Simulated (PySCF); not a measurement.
Gas-phase reaction: 2 SnH3Cl → 2 SnH2 + 2 Cl + H2

Computed with PySCF (xtb for GFN2) and rigid-rotor harmonic-oscillator thermochemistry at 1 bar. † marks an energy on the PBE0/def2-TZVP geometry and frequencies; other levels use their own. CCSD(T) freezes the core. Open shells (unrestricted): Cl (multiplicity 2, electronic degeneracy 6); the rest are closed-shell singlets. GFN2 has no spin-polarisation term. Spin-orbit splitting is ignored; it lowers the true energy and changes the entropy of Cl. B3LYP is the form with VWN-RPA correlation. Sn: scalar-relativistic def2 core potential, no spin-orbit coupling. SnH3Cl, SnH2: computed as isolated molecules; such fragments, hydroxides, amides, oligomers or adducts are transient or little studied in the gas. CCSD(T) isn't extrapolated to the basis-set limit; its ΔH°(298 K) is 681.8 kJ in def2-SVP and 731.3 kJ in def2-TZVPP. The harmonic model lacks anharmonicity and excited electronic states, which grow with temperature; levels with a mode under 35 cm⁻¹ are left out.

| level | ΔE electronic, kJ | ΔH°(298 K), kJ | ΔS°(298 K), J/K | ΔG°(1600 K), kJ |
|---|---|---|---|---|
| B3LYP/def2-TZVP† | 704 | 685 | 374 | 85 |
| BLYP/def2-TZVP† | 673 | 654 | 374 | 54 |
| CCSD(T)/def2-SVP† | 701 | 682 | 374 | 82 |
| GFN2-xTB | 523 | 505 | 371 | -86 |
| PBE0/def2-QZVP† | 776 | 757 | 374 | 157 |
| PBE0/def2-SVP† | 763 | 744 | 374 | 144 |
ΔH° is lowest at GFN2-xTB and highest at PBE0/def2-QZVP†. No reference value is set beside these.
